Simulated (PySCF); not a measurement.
Gas-phase reaction: Cl2 + 2 H + O2 ⇌ 2 HOCl

Energies from PySCF (xtb for GFN2), thermal terms from the rigid-rotor harmonic-oscillator model, ideal gas at 1 bar. Table values come from the NASA 1993 polynomials. † marks an energy on the PBE0/def2-TZVP geometry and frequencies; other levels use their own. CCSD(T) freezes the core. Open shells (unrestricted): H (multiplicity 2), O2 (multiplicity 3); the rest are closed-shell singlets. GFN2 has no spin-polarisation term. For this reaction the table lies outside the span of B3LYP, CCSD(T), M06-2X, MP2, PBE0, r2SCAN, ωB97M-V, ωB97X-V in their largest bases here; which side is off was not settled. CCSD(T) isn't extrapolated to the basis-set limit; its ΔH°(298 K) is -511.6 kJ in def2-SVP and -576.3 kJ in def2-TZVPP. The harmonic model lacks anharmonicity and excited electronic states, which grow with temperature; levels with a mode under 35 cm⁻¹ are left out. The table's entry may be an old estimate for HOCl (not checked at source).

ΔH° and ΔS° at 298 K: table -585 kJ, -184 J/K; CCSD(T)/def2-TZVPP† -576 kJ, -185 J/K; GFN2-xTB -895 kJ, -185 J/K; PBE/def2-SVP -501 kJ, -184 J/K.

**Question.** With the heat capacities included, give log10 K at 500, 1000, 1600, 1800, 2000 K for each.

**Answer.** 
| T (K) | table | CCSD(T)/def2-TZVPP† | GFN2-xTB | PBE/def2-SVP |
|---|---|---|---|---|
| 500 | 51.3 | 50.4 | 83.6 | 42.6 |
| 1000 | 20.2 | 19.8 | 36.4 | 15.9 |
| 1600 | 8.4 | 8.1 | 18.5 | 5.7 |
| 1800 | 6.2 | 5.9 | 15.2 | 3.8 |
| 2000 | 4.4 | 4.2 | 12.5 | 2.3 |
Ten kJ in ΔG° is worth 1.04 decades in K at 500 K and 0.26 at 2000 K. Holding ΔH° and ΔS° at their 298 K values would give 5.6 (table), 5.4 (CCSD(T)/def2-TZVPP†), 13.7 (GFN2-xTB) at 2000 K.
